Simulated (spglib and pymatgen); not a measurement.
# PrFeSb3: a form to analyse

Space group Pbcm (No. 57); a = 12.8880 Å, b = 6.1834 Å, c = 12.1869 Å, α = β = γ = 90.00°

| atom | site | symmetry | x | y | z |
|---|---|---|---|---|---|
| Pr | 4c | 2.. | 0.7028 | 0.2500 | 0.0000 |
| Pr | 4d | ..m | 0.3034 | 0.2235 | 0.2500 |
| Fe | 8e | 1 | 0.0989 | 0.4631 | 0.1381 |
| Sb | 4c | 2.. | 0.0278 | 0.7500 | 0.0000 |
| Sb | 4d | ..m | 0.2124 | 0.7325 | 0.2500 |
| Sb | 8e | 1 | 0.4973 | 0.4869 | 0.1239 |
| Sb | 4c | 2.. | 0.2153 | 0.2500 | 0.0000 |
| Sb | 4d | ..m | 0.0565 | 0.1134 | 0.2500 |

Primitive lattice vectors (Å):
```
12.8880   0.0000   0.0000
 0.0000   6.1834   0.0000
 0.0000   0.0000  12.1869
```

Problem. Give the reciprocal lattice vectors (with 2π) and the volume of the Brillouin zone.

Solution. rows in 1/Å:
```
0.4875  0.0000  0.0000
0.0000  1.0161  0.0000
0.0000  0.0000  0.5156
```

Zone volume 0.2554 Å⁻³.

Problem. How many irreducible k-points remain of a Γ-centred 4×7×4 mesh, with time reversal?

Solution. 36 of 112.

Coordinates from mp-1200999 of the Materials Project (computed, not measured). By spglib and pymatgen, symprec 0.01 Å.
